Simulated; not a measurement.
Method: frozen-core CCSD(T)/cc-pVQZ // r2SCAN-D4/def2-TZVP run with an electronic-structure code.

Input for the program:
```yaml
crystal:
  periodic: [false, false, false]
  atoms:
    - { symbol: O, position_ang: [2.129145, -0.136388, 0.765608] }
    - { symbol: C, position_ang: [1.077929, 0.014468, 0.289559] }
    - { symbol: C, position_ang: [-0.107425, 0.191487, -0.263811] }
    - { symbol: O, position_ang: [-1.146495, -0.685314, 0.035817] }
    - { symbol: H, position_ang: [-0.222496, 0.940961, -1.038981] }
    - { symbol: H, position_ang: [-1.750253, -0.236438, 0.641218] }
basis:
  gaussian: { orbitals: cc-pVQZ }
correlation:
  method: ccsd_t
```

Output:

```
Functional definition: HF
1698 factors; integrals over basis functions are off by at most 8.4e-4 eV
mean field evaluation 1: about -6165.2411 eV, gradient 3.7e1 eV
mean field evaluation 2: about -6165.2423 eV, gradient 3.7e1 eV
mean field evaluation 4: about -6167.8039 eV, gradient 4.3e0 eV
mean field evaluation 8: about -6167.8574 eV, gradient 2.1e-1 eV
mean field evaluation 16: about -6167.8485 eV, gradient 1.6e0 eV
mean field -6167.85779857 eV, -226.6645933732 hartree, gradient 2.4e-6 eV, S^2 0.000000; 0 other end points of the search recorded, 0 dependent functions left out
4 core orbitals not correlated
reference -6167.85779857 eV, -226.6645933732 hartree; 11, 11 occupied and 265, 265 virtual orbitals, 1698 factors
second order -22.55692866 eV of doubles, -0.00000000 eV of singles
cycle   1  -21.82711277 eV  change    7.3e-1 eV  update   1.2e-1
cycle   2  -22.40099142 eV  change   -5.7e-1 eV  update   4.2e-2
cycle   3  -22.55586485 eV  change   -1.5e-1 eV  update   1.9e-2
cycle   4  -22.53928146 eV  change    1.7e-2 eV  update   4.8e-3
cycle   5  -22.53666099 eV  change    2.6e-3 eV  update   1.8e-3
cycle   6  -22.53805983 eV  change   -1.4e-3 eV  update   7.1e-4
cycle   7  -22.53775886 eV  change    3.0e-4 eV  update   4.0e-4
cycle   8  -22.53761698 eV  change    1.4e-4 eV  update   2.2e-4
cycle   9  -22.53775666 eV  change   -1.4e-4 eV  update   1.4e-4
cycle  10  -22.53774571 eV  change    1.1e-5 eV  update   6.5e-5
cycle  11  -22.53771506 eV  change    3.1e-5 eV  update   3.0e-5
cycle  12  -22.53774390 eV  change   -2.9e-5 eV  update   1.5e-5
cycle  13  -22.53773867 eV  change    5.2e-6 eV  update   5.7e-6
perturbative correction -1.06416448 eV, -0.0391073233 hartree
Total energy: -6191.45970172 eV, -227.5319473161 hartree
```

Cost: very roughly 29 core-minutes.
